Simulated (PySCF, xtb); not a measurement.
Cl2GeH, SMILES [Cl][GeH][Cl] (connectivity only; charge and spin as stated), charge +1, multiplicity 1.

Harmonic wavenumbers (cm⁻¹) from GFN2-xTB (xtb) at its own minimum, in rising order: 134, 397, 411, 444, 562, 1681.

Task: What does r2SCAN-D4/def2-TZVP (PySCF) give at its own minimum? (An estimate is asked for; the answer gives what the named calculation found.)

Result: 157, 452, 485, 543, 680, 2211. Paired by order, the mean absolute difference is 150 cm⁻¹ and the zero-point energies are 5.2 and 6.5 kcal/mol.
